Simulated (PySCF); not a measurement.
Gas-phase reaction: 2 SiF(OH)3 + SiF4 = 3 SiF2(OH)2

Computed with PySCF and rigid-rotor harmonic-oscillator thermochemistry at 1 bar. † marks an energy on the PBE0/def2-TZVP geometry and frequencies; other levels use their own. MP2 freezes the core. 6-31G* has spherical d functions here. All species are closed-shell singlets. SiF(OH)3, SiF2(OH)2: computed as isolated molecules; such fragments, hydroxides, amides, oligomers or adducts are transient or little studied in the gas. MP2 isn't extrapolated to the basis-set limit. Warning, point group unlike the PBE0 one: SiF(OH)3 (PBE/def2-SVP).

```
level               ΔH°(298 K), kJ
------------------  --------------
HF/6-31G*                      -15
MP2/def2-SVP†                  ___
PBE/def2-SVP                   -14
PBE0/def2-SVP†                 ___
ωB97X-V/def2-TZVP†             -12
```

**Question.** Complete the blanks.

**Answer.** 
- MP2/def2-SVP†, ΔH°(298 K), kJ: -13
- PBE0/def2-SVP†, ΔH°(298 K), kJ: -15
